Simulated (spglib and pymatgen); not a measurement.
# DyCdAu structure problem

Space group P-62m (No. 189); a = b = 7.6668 Å, c = 3.9727 Å, α = β = 90.00°, γ = 120.00°

| atom | site | symmetry | x | y | z |
|---|---|---|---|---|---|
| Dy | 3f | m2m | 0.0000 | 0.5938 | 0.0000 |
| Cd | 3g | m2m | 0.7419 | 0.7419 | 0.5000 |
| Au | 2d | -6.. | 0.3333 | 0.6667 | 0.5000 |
| Au | 1a | -62m | 0.0000 | 0.0000 | 0.0000 |

### Question
List the spots of the zero-order Laue zone for the beam along [101].

### Answer
one of each Friedel pair, out to 0.64 1/Å (kinematic intensities, thin crystal, no double diffraction; above 0.5 % of the strongest):

```tsv
hkl	g (1/Å)	d (Å)	I (%)
1 0 -1	0.293	3.409	2.2
1 -1 -1	0.293	3.409	2.2
020	0.301	3.320	5.2
1 1 -1	0.363	2.759	69
1 -2 -1	0.363	2.759	69
030	0.452	2.213	100
1 2 -1	0.471	2.122	20
1 -3 -1	0.471	2.122	20
2 -1 -2	0.567	1.764	2.8
2 0 -2	0.587	1.705	1.7
2 -2 -2	0.587	1.705	1.7
1 3 -1	0.599	1.671	8.3
1 -4 -1	0.599	1.671	8.3
040	0.602	1.660	7.9
2 1 -2	0.642	1.557	16
2 -3 -2	0.642	1.557	16
```

Coordinates from mp-1206542 of the Materials Project (computed, not measured). Worked out with spglib and pymatgen to 0.01 Å.
